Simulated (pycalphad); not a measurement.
Source of the numbers: pycalphad with the COST 507 light-alloy database (1999); pressure 1 atm. These are 1990s assessments: newer ones move some temperatures and phases.

**Question.** How does the equilibrium phase assembly of Al-0.82Sn-1.17Zn (at.%) change on cooling from 827 °C to 107 °C?

**Answer.** 
```tsv
T (°C)	phases above	phases below
650.6	LIQUID	FCC_A1 + LIQUID
221.2	FCC_A1 + LIQUID	BCT_A5 + FCC_A1 + LIQUID
221.0	BCT_A5 + FCC_A1 + LIQUID	BCT_A5 + FCC_A1
```
Changes were sought between steps of 40 K, so a narrower field can be missed.

FCC_A1 is fcc; BCT_A5 is bct (Sn).
